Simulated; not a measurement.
The work function (top / bottom face where they differ) in a series of structures.

Cell A: a slab of composition Ir4, 4 atoms, oblique cell of 2.68 × 2.70 Å (6.3 Å²), symmetry C2/m, 6.7 Å thick under 16 Å of vacuum, in-plane vectors held at the given values, so it may be strained; planes from bottom to top: Ir × 4; a model cell; spin state with PBE: run without spin, k-point mesh 20×19×1.
```xyz
4
Lattice="2.6824 0.0000 0.0000 -1.3412 2.3471 0.0000 0.0000 0.0000 22.6752" Properties=species:S:1:pos:R:3 pbc="T T T"
Ir     1.3414     1.5573     8.0099
Ir     1.3409    -0.0020    10.2251
Ir     0.0003     0.7844    12.4501
Ir     1.3410     1.5722    14.6653
```

Cell B: a slab of TiN (rock salt, Fm-3m) cut along (100), 8 atoms, square cell of 3.00 Å (9.0 Å²), symmetry P4/nmm, 6.5 Å thick under 16 Å of vacuum, in-plane vectors held at the crystal's; planes from bottom to top: TiN × 4; all atoms within 0.5 Å of the crystal's sites, so no reconstruction; partly filled levels (a metallic host or states in the gap) with PBE; spin state with PBE: run without spin, k-point mesh 10×10×1.
```
CELL_PARAMETERS angstrom
      3.00310     0.00000     0.00000
      0.00000     3.00310     0.00000
      0.00000     0.00000    22.37055
ATOMIC_POSITIONS crystal
  Ti 0.00000 0.00000 0.36309
  N  0.50000 0.50000 0.35565
  Ti 0.50000 0.50000 0.45386
  N  0.00000 0.00000 0.45153
  Ti 0.00000 0.00000 0.54614
  N  0.50000 0.50000 0.54847
  Ti 0.50000 0.50000 0.63691
  N  0.00000 0.00000 0.64435
```

All numbers come from an electronic-structure code, plane waves with PAW, the program's default PAW set, cutoff 420 eV, 500 eV for r2SCAN. The structures are at rest with PBE, within the held lattices; other levels are single points on them. Neutral cells; Fermi-Dirac smearing of at most 0.10 eV in the solids, energies taken to zero width. The lattices are those relaxed with PBE or held as stated, so at other levels the solids can be strained, which adds to the spread. The structures are the rest points that the relaxations reached, not proven lowest. The runs are scalar-relativistic, without spin-orbit coupling. The d electrons get no Hubbard U. No correction for cell size. A dispersion term ran beside these levels; it doesn't touch the electrons. Vacuum level less Fermi level; the slabs are metallic.

Q: Predict the work function (top / bottom face where they differ) (eV) of each cell with PBE.

A: 
| cell | PBE |
|---|---|
| A | 5.51 |
| B | 2.78 |

With PBE the top face's value of A exceeds that of B by 2.73 eV.

Q: Does the picture change with the functional?

A: 
```
cell  r2SCAN
----  ------
A       5.57
B       2.69
```

With r2SCAN the top face's value of A exceeds that of B by 2.88 eV.
